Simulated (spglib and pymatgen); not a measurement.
Here is the system:

```cif
data_Fe3Ge
_chemical_formula_sum 'Fe3 Ge1'
_space_group_name_H-M_alt 'P 1'
_space_group_IT_number 1
_cell_length_a 3.66050
_cell_length_b 3.66050
_cell_length_c 3.66050
_cell_angle_alpha 90.000
_cell_angle_beta 90.000
_cell_angle_gamma 90.000
loop_
_space_group_symop_operation_xyz
  'x, y, z'
loop_
_atom_site_label
_atom_site_type_symbol
_atom_site_fract_x
_atom_site_fract_y
_atom_site_fract_z
_atom_site_occupancy
Fe1 Fe 0.00000 0.50000 0.50000 1
Fe2 Fe 0.50000 0.00000 0.50000 1
Fe3 Fe 0.50000 0.50000 0.00000 1
Ge1 Ge 0.00000 0.00000 0.00000 1
```

Determine the space group and list the independent atoms.

Cubic, point group m-3m, Pearson symbol cP4, Cu3Au type structure; the primitive cell holds 4 atoms. Sites, in one of the equivalent choices of origin:

Space group Pm-3m (No. 221); a = b = c = 3.661 Å, α = β = γ = 90.00°

```
atom  site  symmetry       x       y       z
----  ----  --------  ------  ------  ------
Fe      3c    4/mm.m  0.0000  0.5000  0.5000
Ge      1a      m-3m  0.0000  0.0000  0.0000
```

The structure is the DFT-relaxed one (GGA, GGA+U or r2SCAN) of Materials Project entry mp-20344. By spglib and pymatgen, symprec 0.01 Å.
